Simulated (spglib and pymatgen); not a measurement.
Total pair distribution g(r) of the ideal crystal, all pairs weighted alike, broadened by a Gaussian of σ = 0.08 Å:

(r (Å), g(r)): (1.3, 0.00); (1.4, 0.01); (1.5, 0.18); (1.6, 1.24); (1.7, 2.24); (1.8, 2.03); (1.9, 1.00); (2.0, 0.13); (2.1, 0.00); (2.2, 0.01); (2.3, 0.16); (2.4, 0.76); (2.5, 1.08); (2.6, 1.16); (2.7, 1.07); (2.8, 1.56); (2.9, 1.49); (3.0, 0.94); (3.1, 0.98); (3.2, 0.86); (3.3, 0.93); (3.4, 0.85); (3.5, 0.73); (3.6, 1.07); (3.7, 1.80); (3.8, 1.72); (3.9, 1.25); (4.0, 0.81); (4.1, 0.41); (4.2, 0.40); (4.3, 0.81); (4.4, 0.92); (4.5, 1.20); (4.6, 1.55); (4.7, 1.11); (4.8, 0.73); (4.9, 0.63); (5.0, 0.78); (5.1, 0.97); (5.2, 0.88); (5.3, 1.49); (5.4, 1.63); (5.5, 0.81); (5.6, 0.33); (5.7, 0.67); (5.8, 1.28); (5.9, 1.25); (6.0, 1.23)

### Question
Pick the candidate that matches the pair distribution.
A) NaVPO5, P2₁/c (No. 14), a = 6.4973 Å, b = 8.4273 Å, c = 6.9857 Å, α = γ = 90.00°, β = 114.76°
B) Sr2VBrO4, Pbcm (No. 57), a = 6.6872 Å, b = 7.6170 Å, c = 11.8114 Å, α = β = γ = 90.00°
C) Na2SrV4O12, P4/nbm, origin choice 1 (No. 125), a = b = 10.7608 Å, c = 5.0928 Å, α = β = γ = 90.00°

### Answer
C, Na2SrV4O12, P4/nbm, origin choice 1 (No. 125), a = b = 10.7608 Å, c = 5.0928 Å, α = β = γ = 90.00°

Other candidates: Sr2VBrO4, DFT-relaxed, Materials Project mp-1208766; NaVPO5, DFT-relaxed, Materials Project mp-19291.

The structure is the DFT-relaxed one (GGA, GGA+U or r2SCAN) of Materials Project entry mp-18975. (spglib and pymatgen; tolerance 0.01 Å.)
